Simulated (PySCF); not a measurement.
**Exercise with solution: dipole moment from atomic charges**

CH4GeO2, SMILES O=[CH][GeH2][OH]. Atoms are numbered in the order given.

```xyz
8

O      2.3817     0.2443    -0.3556
C      1.4422    -0.4653    -0.0993
Ge    -0.4145     0.3024     0.0591
O     -1.6163    -1.0161     0.2390
H      1.5772    -1.5721     0.0703
H     -0.5187     1.1175     1.3582
H     -0.7049     1.1644    -1.1904
H     -1.8677    -1.4222    -0.6005
```

The structure is a stationary point at B3LYP-D3(BJ)/def2-SVP. This is a generated structure with no PubChem entry under its InChIKey; it may be hypothetical. The values are those of a single conformer.

Charges (e) from r2SCAN/def2-TZVP run with PySCF:

```json
[
 {"atom": "O1", "IAO": "-0.347", "ESP fit": "-0.386"},
 {"atom": "C2", "IAO": "0.038", "ESP fit": "0.322"},
 {"atom": "Ge3", "IAO": "0.787", "ESP fit": "0.356"},
 {"atom": "O4", "IAO": "-0.767", "ESP fit": "-0.634"},
 {"atom": "H5", "IAO": "0.099", "ESP fit": "0.018"},
 {"atom": "H6", "IAO": "-0.075", "ESP fit": "-0.011"},
 {"atom": "H7", "IAO": "-0.094", "ESP fit": "-0.061"},
 {"atom": "H8", "IAO": "0.360", "ESP fit": "0.398"}
]
```

The dipole moment of the full density is 1.74 D.

Task: What dipole moment does each set of point charges give, and which comes closer to that of the density?

Result: 
μ = Σ q r, and 1 e Å = 4.8032 D.
IAO: Σ q r = (-0.269, 0.054, -0.216) e Å, |μ| = 1.68 D.
ESP fit: Σ q r = (-0.244, -0.170, -0.205) e Å, |μ| = 1.74 D.
ESP fit comes closer in size. Point charges leave out the atoms' own dipoles (lone pairs, polarised bonds); fits to the potential absorb them, partitions of the density don't.
